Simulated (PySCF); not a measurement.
Computed shifts of a molecule C₂H₇GaO, PBE0/pcSseg-1 in PySCF, GIAO, gas phase, atoms alike by connectivity averaged where their shifts nearly agree, in ppm (number of nuclei): ¹H: 5.67 (1), 4.16 (1), 1.45 (3), 1.01 (2). ¹³C: 13.8 (1), 12.5 (1). References: ¹H against TMS (σ = 31.56 ppm); ¹³C against TMS (σ = 186.3 ppm); ¹⁷O against H2O (σ = 334.2 ppm), references at their B3LYP-D3(BJ)/def2-TZVP geometries, non-relativistic. Coordinates come from a B3LYP-D3(BJ)/def2-SVP optimisation. Other conformers were not sampled.

Identify the compound among the candidates.
(A) C[O][GaH][CH3]
(B) C[CH2][GaH][OH]
(C) [CH3][Ga]([CH3])[OH]
(D) CC[O][GaH2]

B, C[CH2][GaH][OH]
